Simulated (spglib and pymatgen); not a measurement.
Space group I4 (No. 79); a = b = 8.802 Å, c = 4.106 Å, α = β = γ = 90.00°

```csv
atom,site,symmetry,x,y,z
Re,2a,4..,0.0000,0.0000,0.0144
N,2a,4..,0.0000,0.0000,0.4262
Cl,8c,1,0.2500,0.4323,0.4286
```

### Question
Expand the sites to the full conventional cell.

### Answer
12 atoms, in fractional coordinates:

| atom | x | y | z |
|---|---|---|---|
| Re | 0.0000 | 0.0000 | 0.0144 |
| Re | 0.5000 | 0.5000 | 0.5144 |
| N | 0.0000 | 0.0000 | 0.4262 |
| N | 0.5000 | 0.5000 | 0.9262 |
| Cl | 0.0677 | 0.7500 | 0.9286 |
| Cl | 0.2500 | 0.0677 | 0.9286 |
| Cl | 0.2500 | 0.4323 | 0.4286 |
| Cl | 0.4323 | 0.7500 | 0.4286 |
| Cl | 0.5677 | 0.2500 | 0.4286 |
| Cl | 0.7500 | 0.5677 | 0.4286 |
| Cl | 0.7500 | 0.9323 | 0.9286 |
| Cl | 0.9323 | 0.2500 | 0.9286 |

Structure: Materials Project mp-568100, relaxed with DFT. Analysis: spglib and pymatgen, 0.01 Å.
